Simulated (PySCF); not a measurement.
A series of substituents X on one scaffold: SiH2(OH)-X. Gas-phase values, no solvent. One relaxed conformer stands for each flexible species; it need not be the lowest. Strings in code marks are SMILES.

The T1 excitation (TDA) from two functionals at the same geometries (PBE0-D4/def2-TZVP), both in PySCF: PBE-D3(BJ)/def2-TZVP and PBE0-D4/def2-TZVP. Excitations are Tamm–Dancoff values on a coarser integration grid. The basis has no diffuse functions, so Rydberg states are missing or too high.

```csv
species,PBE-D3(BJ)/def2-TZVP (eV)
X = methyl (`C[SiH2]O` (C–Si–O–H torsion 70°)),6.36
X = chloro (`O[SiH2]Cl` (H–O–Si–Cl torsion 61°)),6.60
X = methoxy,6.21
X = amino,6.07
"X = formyl (`C([SiH2]O)=O` (O–C–Si–O torsion 0°, C–Si–O–H torsion 0°))",2.50
"X = acetyl (`CC(=O)[SiH2]O` (O–C–Si–O torsion 0°, C–Si–O–H torsion 0°))",2.85
X = ethynyl,4.91
X = hydroxymethyl (`C(O)[SiH2]O`),5.24
X = cyanomethyl (`N#CC[SiH2]O`),6.13
X = propynyl (`CC#C[SiH2]O`),4.82
```

### Question
What does PBE0-D4/def2-TZVP give for each?

### Answer

- X = methyl (`C[SiH2]O` (C–Si–O–H torsion 70°)): 6.97
- X = chloro (`O[SiH2]Cl` (H–O–Si–Cl torsion 61°)): 7.24
- X = methoxy: 7.03
- X = amino: 6.57
- X = formyl (`C([SiH2]O)=O` (O–C–Si–O torsion 0°, C–Si–O–H torsion 0°)): 2.57
- X = acetyl (`CC(=O)[SiH2]O` (O–C–Si–O torsion 0°, C–Si–O–H torsion 0°)): 2.93
- X = ethynyl: 4.86
- X = hydroxymethyl (`C(O)[SiH2]O`): 5.92
- X = cyanomethyl (`N#CC[SiH2]O`): 6.23
- X = propynyl (`CC#C[SiH2]O`): 4.84
Over these rows, drawn at random from the members with no instability flagged (it was tested for open shells, ions and some series alone), PBE minus PBE0-D4: mean -0.34 eV, from -0.82 eV to +0.05 eV.
